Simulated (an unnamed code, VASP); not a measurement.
# Cross-check of TiSO between VASP and the unnamed code

Aim: how closely do two programs agree when they are given the same cell, functional and k mesh? Of the first pair: The structure shown is the start of the unnamed-code relaxation below; VASP solves that cell, so the two are compared at the walk's first step.

Main program and level: unnamed code; plane waves, with VASP 6.6.1 beside it; PBE.

## (1) The structure

The cell holds 3 atoms: 1 Ti, 1 S and 1 O. Its edges and angles: a = 3.031 Å, b = 5.249 Å, c = 29.250 Å, α = 90.0°, β = 90.0°, γ = 30.0°. As first built, before any earlier steps moved the atoms or strained the cell (in the runner's words): the S of the upper face replaced by O in a single layer of TiS2. Vacuum lies along c. The height across the vacuum is the one that the program set for its solve, not the one typed.

## (2) the unnamed code: relaxation, PBE

The unnamed code runs on its default PAW (the set named soft_2) files.

The two programs are compared at the cell with which this relaxation starts, whose forces are those of its first step.

Input file input.yaml:

```yaml
crystal:
  lattice:
    - [3.03053014, 0.0, 0.0]
    - [4.5457952, 2.62451608, 0.0]
    - [0.0, 0.0, 19.01053585]
  atoms:
    - { symbol: Ti, position: [0.0, 0.0, 0.5] }
    - { symbol: S, position: [0.0, 0.33333333, 0.42833075] }
    - { symbol: O, position: [0.0, 0.33333333, 0.57166925] }
  periodic: [true, true, false]
kpoints:
  mp_grid: { grid: [17, 17, 1] }
scf:
  occupations: { method: fermi_dirac, width: 0.05 }
hamiltonian:
  xc: pbe
  pseudopotentials: { kind: paw }
output:
  forces: true
  stress: true
relax:
  f_tol: 0.02
  max_steps: 50
  cell: {}
```

The run is started by

```sh
$ dft run input.yaml --threads 4 --pin off --max-ram 8192MiB --backend cpu --events-out ev --progress --plain --runs-dir out
```

Numbers of over 12 decimals in the logs are rounded to 6 here.

The program printed:

```text
Warning: crystal.periodic: the lattice vector that does not repeat stood 0.000° off the slab's normal, 19.011 Å along it as the deck builds it. The run solves the slab on a vector along the normal, 29.250 Å long, with every atom where it was (on the deck's vector they left 16.29 Å outside them, and the widest stretch free of ions among them is 1.36 Å). A fractional position that the run reports is one of the run's ce [...]
[...]
SCF iter   6: F=—  HF=-3972.246983 eV  |F-HF|=—  |Δ(HF+E_count)|=   5.66e-8  Δρ=8.02e-6  dr2=1.55e-7  ethr=2.78e-9  ⟨swp⟩=3.0  Hψ=972  notcnv=0
SCF iter   7: F=-3972.246983 eV  HF=-3972.246983 eV  |F-HF|=2.06e-8  |Δ(HF+E_count)|=   1.44e-8  Δρ=3.19e-6  dr2=2.36e-8  ethr=2.68e-10  ⟨swp⟩=6.4  Hψ=2242  notcnv=0
SCF 6 converged in 7 iterations: F = -3972.246983 eV  dr2 = 2.36e-8
relax step   6: F+E_penalty+E_count = -3972.24698322 eV  Δ(F+E_penalty+E_count) = -8.664e-5 eV  max|allowed force component| = 9.363e-4 eV/Å  Δτ_max = 0.0015 Å  P = -0.002 N/m  Ω = 242.426 Å³  energy of the carried Pulay correction = -3.283e-3 eV  fix = [c, alpha, beta]  reactions: c -0.000 N/m  (7 SCF iters, dr2 threshold 6.43e-8 eV, accepted)
[...]
relax step   7: F+E_penalty+E_count = -3972.25111339 eV  Δ(F+E_penalty+E_count) = -4.130e-3 eV  max|allowed force component| = 1.581e-3 eV/Å  Δτ_max = 0.0000 Å  P = +0.091 N/m  Ω = 242.426 Å³  fix = [c, alpha, beta]  reactions: c +0.000 N/m  stress off target by 9.08e-2 N/m on what of the cell is left free  SCF on the basis re-selected at this cell (its energy is not comparable with the rows above)  (9 SCF iters)
[...]
relax step   8: F+E_penalty+E_count = -3972.25106952 eV  Δ(F+E_penalty+E_count) = +4.388e-5 eV  max|allowed force component| = 1.085e-3 eV/Å  Δτ_max = 0.0003 Å  P = +0.010 N/m  Ω = 242.639 Å³  energy of the carried Pulay correction = -6.600e-5 eV  fix = [c, alpha, beta]  reactions: c +0.000 N/m  (6 SCF iters, dr2 threshold 1.27e-8 eV, accepted)
[...]
relax step   9: F+E_penalty+E_count = -3972.25114046 eV  Δ(F+E_penalty+E_count) = -7.094e-5 eV  max|allowed force component| = 1.098e-3 eV/Å  Δτ_max = 0.0000 Å  P = +0.010 N/m  Ω = 242.639 Å³  fix = [c, alpha, beta]  reactions: c +0.000 N/m  stress off target by 1.03e-2 N/m on what of the cell is left free  SCF on the basis re-selected at this cell (its energy is not comparable with the rows above)  (7 SCF iters)
basis re-selected at this cell: Δ(F+E_penalty+E_count) = -7.094e-5 eV, ΔP = +0.001 N/m vs the last step (what re-selecting the basis moved, of the pressure what is left beyond the Pulay correction that the steps carried, after the strain that the cell walked since its last selection, with what the two solves' SCF thresholds leave and, on support functions, any second-order correction that the steps lacked; it is no m [...]
SCF converged after 7 iterations
Free energy (F): -3972.251140 eV
Harris-Foulkes:  -3972.251140 eV  (|F-HF|=8.27e-8)
Internal energy: -3972.251033 eV  (E = F + TS)
E sigma→0 (E₀):  -3972.251087 eV
Entropy (-TS):   -0.000107 eV (-0.036 meV/atom)
Fermi energy:    -5.994665 eV
--- Per-component energies (eV) ---
  E_band       = -563.741435
  E_kinetic    = 554.092359
  E_local      = -39740.672288  (includes V_loc(G=0)·N_el)
  E_nonlocal   = 82.441766
  E_hartree    = 19527.096449
  E_xc         = -269.046342
  E_vxc        = -304.407639  (∫ρ·V_xc dr)
  E_paw        = -1804.550131  (= ΣΔE_a)
  E_vpaw       = -209.391177  (= ΣTr[D̂ρ^β])
  E_aug_tail   = 0.002566  (compensation charges beyond the density's cutoff)
  E_ewald      = 17678.384588
  E_smearing   = -0.000107  (= −TS)
  E_closure    = 0.000000  (closes the sum)
  Σ components = -3972.251140   (vs F -3972.251140, Δ=0.00e0)
--- Forces (eV/Å), atoms counted from 1 ---
  atom   1  Ti     0.00000000     0.00000000    -0.00018292
  atom   2  S      0.00000000     0.00000000    -0.00091537
  atom   3  O     -0.00000000    -0.00000000     0.00109850
  max |Σ_I F_I| component: 2.12e-7 eV/Å
--- 2D stress c σ (N/m, compression-positive) ---
        0.010299      -0.000000      -0.000000
       -0.000000       0.010299      -0.000000
       -0.000000      -0.000000       0.000000
  P = ½ c Tr σ = 0.0103 N/m
--- Relaxed structure (7 steps of the walk, 7 accepted, 2 SCFs on fresh bases) ---
  F+E_penalty+E_count = -3972.25114046 eV   max|allowed force component| = 1.098e-3 eV/Å   (the final SCF, on the basis selected at the relaxed cell)
  cell:  # Å, volume = 242.6387 Å³
    - [3.094943, 5.896217098528848e-9, 0]
    - [4.642415, 2.680299, 0]
    - [0, 0, 29.249883]
  atoms:
    - { symbol: Ti, position: [6.377716630653795e-18, -6.167905655598398e-17, 0.333895] }
    - { symbol: S, position: [0, 0.333333, 0.276116] }
    - { symbol: O, position: [0, 0.333333, 0.364892] }
```

Elapsed: 17 s, on 4 threads of Intel Xeon 6975P-C (Granite Rapids), shared host; peak memory 0.65 GiB.

The column dr2 measures how far the density is from self-consistency, as an energy; F and HF (Harris–Foulkes) agree once it is small.

## (3) VASP: single point, PBE, start cell, pair 1

The same cell, functional, mesh and smearing now go to VASP, with its own data sets.

Lines of VASP's logs that name or quote its potential files are left out.

Input file INCAR:

```
SYSTEM = TiSO
PREC = Accurate
ENCUT = 520
EDIFF = 1E-06
NELM = 120
ISMEAR = -1
SIGMA = 0.05
LREAL = .FALSE.
ALGO = Normal
GGA = PE
NBANDS = 18
LASPH = .TRUE.
LORBIT = 11
LWAVE = .FALSE.
LCHARG = .FALSE.
ISIF = 2
LDIPOL = .TRUE.
IDIPOL = 3
DIPOL = 0.5 0.5 0.325
LVHAR = .TRUE.
GGA_COMPAT = .FALSE.
EFERMI = MIDGAP
NELMDL = -8
KPAR = 2
```

Input file POSCAR:

```
TiSO
1.0
    3.0305300000      0.0000000000      0.0000000000
    4.5457950000      2.6245160000      0.0000000000
    0.0000000000      0.0000000000     29.2498830000
Ti S O
1 1 1
Direct
    0.0000000000      0.0000000000      0.3249677272
    0.9999998095      0.3333334603      0.2783873358
    0.9999998095      0.3333334603      0.3715481187
```

Input file KPOINTS:

```
Automatic mesh
0
Gamma
17 17 1
0 0 0
```

PAW data sets: Ti_sv, S and O (PBE family, release 64).

The run is started by

```sh
$ mpirun -np 2 vasp_std
```

The program printed:

```text
[banner, memory and clock lines left out]
running    2 mpi-ranks, on    1 nodes
 distrk:  each k-point on    1 cores,    2 groups
 distr:  one band on    1 cores,    1 groups

 POSCAR found type information on POSCAR TiS O
 POSCAR found :  3 types and       3 ions
 LDA part: xc-table for (Slater+PW92), standard interpolation
 POSCAR, INCAR and KPOINTS ok, starting setup
 FFT: planning ... GRIDC
 FFT: planning ... GRID_SOFT
 FFT: planning ... GRID
 WAVECAR not read
 entering main loop
       N       E                     dE             d eps       ncg     rms          rms(c)
DAV:   1     0.204002539412E+03    0.20400E+03   -0.11309E+04  1452   0.105E+03
DAV:   2     0.594689575461E+01   -0.19806E+03   -0.19278E+03  1644   0.273E+02
DAV:   3    -0.248241985198E+02   -0.30771E+02   -0.30581E+02  1910   0.105E+02
DAV:   4    -0.261956636092E+02   -0.13715E+01   -0.13688E+01  1644   0.212E+01
DAV:   5    -0.262742924964E+02   -0.78629E-01   -0.78611E-01  1810   0.417E+00
DAV:   6    -0.262750360890E+02   -0.74359E-03   -0.74355E-03  1646   0.503E-01
DAV:   7    -0.262750637750E+02   -0.27686E-04   -0.27686E-04  1850   0.772E-02
DAV:   8    -0.262750639714E+02   -0.19637E-06   -0.19625E-06  1592   0.784E-03    0.187E+01
DAV:   9    -0.251322541464E+02    0.11428E+01   -0.63856E+01  1704   0.641E+01    0.245E+01
DAV:  10    -0.227994923523E+02    0.23328E+01   -0.13914E+02  1638   0.522E+01    0.988E+00
DAV:  11    -0.207750468627E+02    0.20244E+01   -0.56717E+00  1782   0.211E+01    0.264E+00
DAV:  12    -0.207085639918E+02    0.66483E-01   -0.16210E+00  1634   0.840E+00    0.242E+00
DAV:  13    -0.207166341849E+02   -0.80702E-02   -0.84304E-02  1470   0.207E+00    0.223E+00
DAV:  14    -0.206789551583E+02    0.37679E-01   -0.41880E-01  1394   0.304E+00    0.522E-01
[...]
DAV:  23    -0.206770909245E+02   -0.30677E-04   -0.33215E-06  1460   0.140E-02    0.669E-03
DAV:  24    -0.206770972341E+02   -0.63096E-05   -0.10290E-06  1210   0.722E-03    0.525E-03
DAV:  25    -0.206771166717E+02   -0.19438E-04   -0.58401E-06  1154   0.106E-02    0.264E-03
DAV:  26    -0.206771197398E+02   -0.30681E-05   -0.33663E-07  1098   0.451E-03    0.316E-03
DAV:  27    -0.206771229258E+02   -0.31860E-05   -0.89380E-07  1046   0.436E-03    0.645E-04
DAV:  28    -0.206771246662E+02   -0.17404E-05   -0.79059E-08   980   0.202E-03    0.247E-04
DAV:  29    -0.206771266992E+02   -0.20330E-05   -0.56164E-08  1046   0.108E-03    0.376E-04
DAV:  30    -0.206771274539E+02   -0.75462E-06   -0.18454E-08   948   0.607E-04
   1 F= -.20677127E+02 E0= -.20677105E+02  d E =-.455126E-04
```

From OUTCAR (step 3):

```text
ion  position               nearest neighbor table
   1  0.000  0.000  0.325-   2 2.22   3 2.22   2 2.22   2 2.22   3 2.22   3 2.22
   2  1.000  0.333  0.278-   1 2.22   1 2.22   1 2.22
   3  1.000  0.333  0.372-   1 2.22   1 2.22   1 2.22

  LATTYP: Found a hexagonal cell.
 ALAT       =     3.0305300286
 C/A-ratio  =     9.6517383836

 Subroutine GETGRP returns: Found  6 space group operations
 (whereof  6 operations were pure point group operations)

The static configuration has the point symmetry C_3v.

 Found     33 irreducible k-points:

   k-points           NKPTS =     33   k-points in BZ     NKDIM =     33   number of bands    NBANDS=     18

   dimension x,y,z NGX =    24 NGY =   40 NGZ =  224
   dimension x,y,z NGXF=    48 NGYF=   80 NGZF=  448

   ENCUT  =  520.0 eV  38.22 Ry    6.18 a.u.   5.63  9.76 54.39*2*pi/ulx,y,z

   NELECT =      24.0000    total number of electrons

 k-points in reciprocal lattice and weights: Automatic mesh
   0.00000000  0.00000000  0.00000000       0.003
   0.05882353  0.00000000  0.00000000       0.021
   0.11764706  0.00000000  0.00000000       0.021
   0.17647059  0.00000000  0.00000000       0.021
   0.23529412  0.00000000  0.00000000       0.021
   0.29411765  0.00000000  0.00000000       0.021
   0.35294118 -0.00000000  0.00000000       0.021
   0.41176471  0.00000000  0.00000000       0.021
   0.47058824  0.00000000  0.00000000       0.021
[...]
0.00000000  0.29411765  0.00000000       0.021
  -0.35294118  0.29411765  0.00000000       0.021

 dipolmoment           0.000000      0.000000      0.131762 electrons x Angstroem

 average (electrostatic) potential at core
       1 -85.9192       2 -96.1601       3 -79.0545

 E-fermi :  -5.0683

 k-point     1 :       0.0000    0.0000    0.0000
  band No.  band energies     occupation
    ...
      8      -6.9646      2.00000
      9      -6.9646      2.00000
     10      -5.8756      2.00000
     11      -5.8733      2.00000
     12      -5.8733      2.00000
     13      -3.3779      0.00000
     14      -2.4707      0.00000
     15      -2.4707      0.00000
     16      -0.7088      0.00000
     17      -0.7088      0.00000
    ...

 k-point     2 :       0.0588    0.0000    0.0000
  band No.  band energies     occupation
    ...
      8      -7.3357      2.00000
      9      -6.8852      2.00000
     10      -6.3649      2.00000
     11      -6.0738      2.00000
     12      -5.5814      1.99993
     13      -3.5329      0.00000
     14      -2.4756      0.00000
     15      -2.4039      0.00000
     16      -0.9997      0.00000
     17      -0.6782      0.00000
    ...

 k-point     3 :       0.1176    0.0000    0.0000
  band No.  band energies     occupation
    ...
      8      -8.1315      2.00000
      9      -6.9580      2.00000
     10      -6.8799      2.00000
     11      -6.4111      2.00000
     12      -5.4906      1.99957
     13      -3.9994      0.00000
     14      -2.3760      0.00000
     15      -2.2572      0.00000
     16      -1.3011      0.00000
     17      -0.5813      0.00000
    ...

  Total        4.4593785      4.4593786      0.4421918     -0.0000000      0.0000000      0.0000000
  in kB       30.7109301     30.7109309      3.0452949     -0.0000000      0.0000000      0.0000000
  external PRESSURE =      21.4890520 kB  Pullay stress =       0.0000000 kB

  energy-cutoff  :      520.00
  volume of cell :      232.64
      direct lattice vectors                 reciprocal lattice vectors
     3.030530000  0.000000000  0.000000000     0.329975285 -0.571533951  0.000000000
     4.545795000  2.624516000  0.000000000     0.000000000  0.381022634  0.000000000
     0.000000000  0.000000000 29.249883000     0.000000000  0.000000000  0.034188171

 POSITION                                       TOTAL-FORCE (eV/Angst)
 -----------------------------------------------------------------------------------
      0.00000      0.00000      9.50527        -0.000000      0.000000      8.706273
      4.54579      0.87484      8.14280        -0.000000      0.000000     -4.525942
      4.54579      0.87484     10.86774         0.000000     -0.000000     -4.180331
 -----------------------------------------------------------------------------------
    total drift:                                0.000045     -0.000545      0.000065

  FREE ENERGIE OF THE ION-ELECTRON SYSTEM (eV)
  ---------------------------------------------------
  free  energy   TOTEN  =       -20.6771274539 eV

  energy  without entropy=      -20.6770819412  energy(sigma->0) =      -20.67710470

 vacuum level on the upper side and lower side of the slab         3.784         0.786

 total charge
# of ion       s       p       d       tot
------------------------------------------
    1        2.212   6.235   1.940  10.387
    2        1.364   2.506   0.000   3.870
    3        1.591   3.239   0.000   4.830
--------------------------------------------------
tot          5.166  11.981   1.940  19.087

[... 3 further parts left out ...]
```

## (4) Comparison

Known differences besides the potentials themselves: the unnamed code cuts the interaction across the vacuum, VASP repeats the sheet with a dipole correction (LDIPOL); the unnamed code takes its cutoff from its data sets, VASP runs at 520 eV. Total energies have different zeros and are not compared.

Forces (eV/Å; atoms numbered as in POSCAR):

```csv
atom,"unnamed code x, y, z","VASP x, y, z"
Ti1,"0.000, 0.000, 8.719","0.000, 0.000, 8.706"
S2,"0.000, 0.000, -4.509","0.000, 0.000, -4.526"
O3,"0.000, 0.000, -4.209","0.000, 0.000, -4.180"
```

The forces differ by 12 meV/Å r.m.s., which is 0.3 % of the r.m.s. force of 3.555 eV/Å (both taken over all components). Where the cell holds vacuum, a pressure given here is an average over it and none of the material.

## (5) the unnamed code: relaxation, PBE

This run makes the geometry at which the two programs are then compared.

The structure compared here is the end of the unnamed-code relaxation.

This is the run of step 2 again, met here at its other cell.

## (6) VASP: single point, PBE, relaxed cell, pair 2

The same cell, functional, mesh and smearing now go to VASP, with its own data sets.

INCAR is that of step 3.

Input file POSCAR:

```
TiSO
1.0
    3.0949430812      0.0000000059      0.0000000000
    4.6424146167      2.6802993404      0.0000000000
    0.0000000000      0.0000000000     29.2498833859
Ti S O
1 1 1
Direct
    0.0000000000      0.0000000000      0.3338954436
    0.0000000000      0.3333333333      0.2761159175
    0.0000000000      0.3333333333      0.3648918001
```

KPOINTS is that of step 3.

The run is started by

```sh
$ mpirun -np 2 vasp_std
```

The program printed:

```text
[... set-up lines as in an earlier step ...]
 entering main loop
       N       E                     dE             d eps       ncg     rms          rms(c)
DAV:   1     0.202988017514E+03    0.20299E+03   -0.11314E+04  1452   0.104E+03
DAV:   2     0.593939729399E+01   -0.19705E+03   -0.19181E+03  1526   0.271E+02
DAV:   3    -0.266330050454E+02   -0.32572E+02   -0.32264E+02  1946   0.109E+02
DAV:   4    -0.281255485925E+02   -0.14925E+01   -0.14900E+01  1698   0.218E+01
[...]
DAV:  29    -0.224835799010E+02   -0.13513E-05   -0.60961E-08   866   0.144E-03    0.672E-04
DAV:  30    -0.224835810542E+02   -0.11532E-05   -0.44747E-08   924   0.165E-03    0.459E-04
DAV:  31    -0.224835818094E+02   -0.75513E-06   -0.23568E-08   912   0.710E-04
   1 F= -.22483582E+02 E0= -.22483527E+02  d E =-.110555E-03
```

Parts of OUTCAR (step 6):

```text
  Total        0.0796491      0.0796491     -0.0001253      0.0000000     -0.0000000      0.0000000
  in kB        0.5259343      0.5259343     -0.0008273      0.0000000     -0.0000000      0.0000000
  external PRESSURE =       0.3503471 kB  Pullay stress =       0.0000000 kB

 POSITION                                       TOTAL-FORCE (eV/Angst)
 -----------------------------------------------------------------------------------
      0.00000      0.00000      9.76640        -0.000000      0.000000     -0.047076
      1.54747      0.89343      8.07636        -0.000000      0.000000      0.002818
      1.54747      0.89343     10.67304         0.000000     -0.000000      0.044257
 -----------------------------------------------------------------------------------
    total drift:                                0.000013      0.000002     -0.000037

  FREE ENERGIE OF THE ION-ELECTRON SYSTEM (eV)
  ---------------------------------------------------
  free  energy   TOTEN  =       -22.4835818094 eV

  energy  without entropy=      -22.4834712543  energy(sigma->0) =      -22.48352653

[... 1 part as in an earlier step ...]

[... 2 further parts left out ...]
[key lines of the parts left out:]
E-fermi :  -3.8540
```

## (7) Comparison

Compared:

```csv
quantity,unnamed code,VASP,difference
gap on the k mesh (eV),0.645,0.641,+0.005
```

Forces (eV/Å; atoms numbered as in POSCAR):

```csv
atom,"unnamed code x, y, z","VASP x, y, z"
Ti1,"0.000, 0.000, 0.000","0.000, 0.000, -0.047"
S2,"0.000, 0.000, -0.001","0.000, 0.000, 0.003"
O3,"0.000, 0.000, 0.001","0.000, 0.000, 0.044"
```

The forces differ by 21 meV/Å r.m.s., where the r.m.s. force is 0.000 eV/Å in the unnamed code and 0.022 eV/Å in VASP: the atoms lie near their places of rest in the unnamed code, so a percentage would say little (all taken over all components). A gap on the mesh is an upper bound, since the band edges may lie between its points. Where the cell holds vacuum, a pressure given here is an average over it and none of the material.

## (8) Summary of results

| Quantity | Value |
| --- | --- |
| r.m.s. force difference (single point, PBE, start cell, pair 1) | 0.33 % of the r.m.s. force |
| r.m.s. force difference (single point, PBE, relaxed cell, pair 2) | 21 meV/Å |

The r.m.s. force difference is 21 meV/Å (single point, PBE, relaxed cell, pair 2), beyond the 12 meV/Å picked in this series as the mark of a large difference. What causes the difference of the single point, PBE, relaxed cell, pair 2 pair stays open here. Such differences can come from data sets, numerical settings and the points named under the comparisons, not from the functional's error against experiment.

[Lines on the potential files, build, host, timing and source positions are cut from VASP's logs without a mark.]

[Logs are printed without paths, hosts, clocks, repeated set-up lines and the standing remarks that a program may print on its own settings, such as how far it seeks lower states.]

[Hosts, paths, dates, database ids (printed as entryN), source tags and the programs' standing remarks are cut or masked in the printed files.]

[VASP runs that did not converge can be left out without a line of their own.]
